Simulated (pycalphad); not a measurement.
All values are pycalphad results on the COST 507 light-alloy database (1999) (1 atm), not direct measurements. These are 1990s assessments: newer ones move some temperatures and phases. Kinetics are ignored, which matters at the lower temperatures.

Zn-1.56Cu (at.%): equilibrium cooling sequence

```csv
T (K),phases above,phases below
694.4,LIQUID,HCP_ZN + LIQUID
694.2,HCP_ZN + LIQUID,HCP_ZN
642.3,HCP_ZN,HCP_A3 + HCP_ZN
```

Changes were sought between steps of 25 K, so a narrower field can be missed.

HCP_A3 is hcp; HCP_ZN is hcp (Zn). In Cu-Zn the hcp model also describes the ε phase near CuZn₄.
